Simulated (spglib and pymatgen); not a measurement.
Simulated powder pattern, Fe Kα, λ = 1.93735 Å (kinematic, ideal powder, no thermal factors, no anomalous dispersion; the 14 strongest lines at most, above 1 %, up to 2θ = 90°):

```tsv
2θ (°)	I/Imax (%)
12.84	68
33.97	100
35.10	28
35.76	85
36.02	39
37.94	65
41.00	30
41.01	92
42.77	61
45.57	45
49.28	74
70.33	30
71.49	33
74.68	28
```

Question: Pick the candidate that matches the pattern.
A. CsTlO2, P6₃/mmc (No. 194), a = b = 3.5572 Å, c = 13.3865 Å, α = β = 90.00°, γ = 120.00°
B. Cs3SbO4, Pnma (No. 62), a = 12.9282 Å, b = 9.2377 Å, c = 6.8551 Å, α = β = γ = 90.00°
C. TiIn2O5, Pnma (No. 62), a = 7.2743 Å, b = 3.5160 Å, c = 14.9596 Å, α = β = γ = 90.00°
D. CsIn3O5, Pnma (No. 62), a = 10.1512 Å, b = 3.3638 Å, c = 16.5974 Å, α = β = γ = 90.00°

Answer: D, CsIn3O5, Pnma (No. 62), a = 10.1512 Å, b = 3.3638 Å, c = 16.5974 Å, α = β = γ = 90.00°

Other candidates: TiIn2O5, DFT-relaxed, Materials Project mp-505177; CsTlO2, DFT-relaxed, Materials Project mp-1178388; Cs3SbO4, DFT-relaxed, Materials Project mp-1201472.

Coordinates from mp-559213 of the Materials Project (computed, not measured). By spglib and pymatgen, symprec 0.01 Å.
